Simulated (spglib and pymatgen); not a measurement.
Space group I-4 (No. 82); a = 5.9414 Å, b = 5.9414 Å, c = 11.6797 Å, α = 90.00°, β = 90.00°, γ = 90.00°

```tsv
atom	site	symmetry	x	y	z
Cd	2a	-4..	0.0000	0.0000	0.0000
In	2b	-4..	0.0000	0.0000	0.5000
In	2d	-4..	0.5000	0.0000	0.2500
Se	8g	1	0.2281	0.2628	0.3640
```

List all atoms of the conventional cell.

14 atoms, in fractional coordinates:

```csv
atom,x,y,z
Cd,0.0000,0.0000,0.0000
Cd,0.5000,0.5000,0.5000
In,0.0000,0.0000,0.5000
In,0.5000,0.5000,0.0000
In,0.0000,0.5000,0.7500
In,0.5000,0.0000,0.2500
Se,0.2281,0.2628,0.3640
Se,0.2372,0.7281,0.1360
Se,0.2628,0.7719,0.6360
Se,0.2719,0.2372,0.8640
Se,0.7281,0.7628,0.8640
Se,0.7372,0.2281,0.6360
Se,0.7628,0.2719,0.1360
Se,0.7719,0.7372,0.3640
```

Structure: Materials Project mp-22304, relaxed with DFT. By spglib and pymatgen, symprec 0.01 Å.
